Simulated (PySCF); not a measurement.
Gas-phase reaction: Mg + 2 HBr ⇌ MgBr2 + H2

Method: PySCF energies plus ideal-gas RRHO corrections (1 bar). The comparison is the NASA 1993 polynomial table, which mixes measured and estimated data. † marks an energy on the PBE0/def2-TZVP geometry and frequencies; other levels use their own. CCSD(T) freezes the core. 6-31G* has spherical d functions here. All species are closed-shell singlets. B3LYP is the form with VWN-RPA correlation. For Mg the outer core is correlated in a valence basis, which is rough. Br: all electrons, no relativistic terms. CCSD(T) isn't extrapolated to the basis-set limit. The table's entry may be an old estimate for MgBr2 (not checked at source).

```csv
level,"ΔH°(298 K), kJ"
table,-377.1
B3LYP/6-31G*,…
CCSD(T)/def2-SVP†,-344.2
CCSD(T)/def2-TZVPP†,-345.2
HF/6-31G*,-382.2
HF/def2-TZVP†,…
PBE/def2-SVP,-341.5
PBE/def2-TZVP†,…
PBE0/def2-TZVP,-357.6
r2SCAN/def2-TZVP†,-390.8
ωB97M-V/def2-TZVP†,-355.5
ωB97X-V/def2-TZVP†,…
```

Task: Complete the blanks.

Result: 
- B3LYP/6-31G*, ΔH°(298 K), kJ: -365.6
- HF/def2-TZVP†, ΔH°(298 K), kJ: -365.8
- PBE/def2-TZVP†, ΔH°(298 K), kJ: -344.2
- ωB97X-V/def2-TZVP†, ΔH°(298 K), kJ: -374.6
